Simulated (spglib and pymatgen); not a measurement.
Space group P6₃/mmc (No. 194); a = 3.4943 Å, b = 3.4943 Å, c = 13.6285 Å, α = 90.00°, β = 90.00°, γ = 120.00°

```json
[
 {"atom": "Cs", "site": "2d", "symmetry": "-6m2", "x": "0.6667", "y": "0.3333", "z": "0.2500"},
 {"atom": "Er", "site": "2a", "symmetry": "-3m.", "x": "0.0000", "y": "0.0000", "z": "0.0000"},
 {"atom": "O", "site": "4f", "symmetry": "3m.", "x": "0.3333", "y": "0.6667", "z": "0.0812"}
]
```

In the conventional cell, repeated periodically, the Cs atom at (0.6667, 0.3333, 0.2500) of the first cell is replaced by Sc; no atom relaxes.

Give the symmetry of the changed crystal and its independent sites.

Hexagonal, point group -6m2 (order 12, from 24), Pearson symbol hP8. Sites in one of the equivalent settings:

Space group P-6m2 (No. 187); a = b = 3.494 Å, c = 13.628 Å, α = β = 90.00°, γ = 120.00°

| atom | site | symmetry | x | y | z |
|---|---|---|---|---|---|
| Cs | 1d | -6m2 | 0.3333 | 0.6667 | 0.5000 |
| Sc | 1e | -6m2 | 0.6667 | 0.3333 | 0.0000 |
| Er | 2g | 3m. | 0.0000 | 0.0000 | 0.2500 |
| O | 2h | 3m. | 0.3333 | 0.6667 | 0.1688 |
| O | 2i | 3m. | 0.6667 | 0.3333 | 0.3312 |

Structure: Materials Project mp-754055, relaxed with DFT. Analysis: spglib and pymatgen, 0.01 Å.
